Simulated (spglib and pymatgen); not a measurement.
# Sr(Li2P)2 in R-3m

Space group R-3m, hexagonal axes (No. 166); a = 4.2738 Å, b = 4.2738 Å, c = 23.5340 Å, α = 90.00°, β = 90.00°, γ = 120.00°

```csv
atom,site,symmetry,x,y,z
Li,6c,3m,0.0000,0.0000,0.4298
Li,6c,3m,0.0000,0.0000,0.1380
Sr,3a,-3m,0.0000,0.0000,0.0000
P,6c,3m,0.0000,0.0000,0.2455
```

Q: Generate every atomic position in the conventional cell.

A: 21 atoms, in fractional coordinates:

```
atom       x       y       z
----  ------  ------  ------
Li    0.0000  0.0000  0.4298
Li    0.0000  0.0000  0.5702
Li    0.3333  0.6667  0.0965
Li    0.3333  0.6667  0.2369
Li    0.6667  0.3333  0.7631
Li    0.6667  0.3333  0.9035
Li    0.0000  0.0000  0.1380
Li    0.0000  0.0000  0.8620
Li    0.3333  0.6667  0.5287
Li    0.3333  0.6667  0.8047
Li    0.6667  0.3333  0.1953
Li    0.6667  0.3333  0.4713
Sr    0.0000  0.0000  0.0000
Sr    0.3333  0.6667  0.6667
Sr    0.6667  0.3333  0.3333
P     0.0000  0.0000  0.2455
P     0.0000  0.0000  0.7545
P     0.3333  0.6667  0.4212
P     0.3333  0.6667  0.9122
P     0.6667  0.3333  0.0878
P     0.6667  0.3333  0.5788
```

The structure is the DFT-relaxed one (GGA, GGA+U or r2SCAN) of Materials Project entry mp-570097. Analysis: spglib and pymatgen, 0.01 Å.
